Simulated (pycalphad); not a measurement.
# Effect of Al content in Sn-Al

CALPHAD calculation (pycalphad, COST 507 light-alloy database (1999)), 1 atm. The database dates from 1999; later assessments differ in places, in temperatures and in the compounds included. Amounts are mole fractions of atoms.

```
alloy              liquidus (K)  first solid  solidus (K)          phases at 500 K
-----------------  ------------  -----------  -----------  -----------------------
Sn-2.732Al (wt.%)           666          fcc          502  bct (Sn) 0.90, fcc 0.10
Sn-6.025Al (wt.%)           [?]          fcc          502                      [?]
Sn-10.07Al (wt.%)           799          fcc          502  bct (Sn) 0.68, fcc 0.32
Sn-15.15Al (wt.%)           832          fcc          502  bct (Sn) 0.57, fcc 0.43
Sn-62.5Al (wt.%)            883          fcc          502  fcc 0.88, bct (Sn) 0.12
```

Task: Complete the blanks.

Result: 
- Sn-6.025Al (wt.%), liquidus (K): 749
- Sn-6.025Al (wt.%), phases at 500 K: bct (Sn) 0.79, fcc 0.21
